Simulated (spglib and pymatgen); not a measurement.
Total pair distribution g(r) of the ideal crystal, all pairs weighted alike, broadened by a Gaussian of σ = 0.08 Å:

```json
[
 {"r (Å)": "1.5", "g(r)": "0.00"},
 {"r (Å)": "1.6", "g(r)": "0.03"},
 {"r (Å)": "1.7", "g(r)": "0.33"},
 {"r (Å)": "1.8", "g(r)": "0.77"},
 {"r (Å)": "1.9", "g(r)": "1.19"},
 {"r (Å)": "2.0", "g(r)": "2.26"},
 {"r (Å)": "2.1", "g(r)": "1.21"},
 {"r (Å)": "2.2", "g(r)": "0.30"},
 {"r (Å)": "2.3", "g(r)": "0.43"},
 {"r (Å)": "2.4", "g(r)": "0.29"},
 {"r (Å)": "2.5", "g(r)": "0.40"},
 {"r (Å)": "2.6", "g(r)": "1.45"},
 {"r (Å)": "2.7", "g(r)": "3.05"},
 {"r (Å)": "2.8", "g(r)": "2.77"},
 {"r (Å)": "2.9", "g(r)": "1.33"},
 {"r (Å)": "3.0", "g(r)": "1.34"},
 {"r (Å)": "3.1", "g(r)": "1.26"},
 {"r (Å)": "3.2", "g(r)": "0.85"},
 {"r (Å)": "3.3", "g(r)": "0.20"},
 {"r (Å)": "3.4", "g(r)": "0.07"},
 {"r (Å)": "3.5", "g(r)": "0.33"},
 {"r (Å)": "3.6", "g(r)": "0.66"},
 {"r (Å)": "3.7", "g(r)": "0.66"},
 {"r (Å)": "3.8", "g(r)": "0.70"},
 {"r (Å)": "3.9", "g(r)": "1.30"},
 {"r (Å)": "4.0", "g(r)": "0.99"},
 {"r (Å)": "4.1", "g(r)": "0.54"},
 {"r (Å)": "4.2", "g(r)": "0.93"},
 {"r (Å)": "4.3", "g(r)": "1.69"},
 {"r (Å)": "4.4", "g(r)": "1.77"},
 {"r (Å)": "4.5", "g(r)": "1.26"},
 {"r (Å)": "4.6", "g(r)": "1.58"},
 {"r (Å)": "4.7", "g(r)": "1.73"},
 {"r (Å)": "4.8", "g(r)": "1.46"},
 {"r (Å)": "4.9", "g(r)": "1.72"},
 {"r (Å)": "5.0", "g(r)": "1.18"},
 {"r (Å)": "5.1", "g(r)": "0.27"},
 {"r (Å)": "5.2", "g(r)": "0.03"},
 {"r (Å)": "5.3", "g(r)": "0.12"},
 {"r (Å)": "5.4", "g(r)": "0.45"},
 {"r (Å)": "5.5", "g(r)": "0.97"},
 {"r (Å)": "5.6", "g(r)": "1.26"},
 {"r (Å)": "5.7", "g(r)": "0.95"},
 {"r (Å)": "5.8", "g(r)": "1.07"},
 {"r (Å)": "5.9", "g(r)": "0.92"},
 {"r (Å)": "6.0", "g(r)": "1.03"}
]
```

Q: Which structure gives this pair distribution?
A. RbPrNb2O7, Imma (No. 74), a = 5.5459 Å, b = 22.4863 Å, c = 5.5728 Å, α = β = γ = 90.00°
B. RbNbTeO6, Imma (No. 74), a = 7.3159 Å, b = 7.4415 Å, c = 10.4525 Å, α = β = γ = 90.00°
C. RbNbWO6, Imma (No. 74), a = 7.4122 Å, b = 7.4805 Å, c = 10.5602 Å, α = β = γ = 90.00°
D. RbPr(MoO4)2, P4/nnc, origin choice 1 (No. 126), a = b = 6.4572 Å, c = 9.7516 Å, α = β = γ = 90.00°

A: A, RbPrNb2O7, Imma (No. 74), a = 5.5459 Å, b = 22.4863 Å, c = 5.5728 Å, α = β = γ = 90.00°

Other candidates: RbNbTeO6, DFT-relaxed, Materials Project mp-1219576; RbPr(MoO4)2, DFT-relaxed, Materials Project mp-559424; RbNbWO6, DFT-relaxed, Materials Project mp-1219587.

Coordinates from mp-1190185 of the Materials Project (computed, not measured). Analysis: spglib and pymatgen, 0.01 Å.
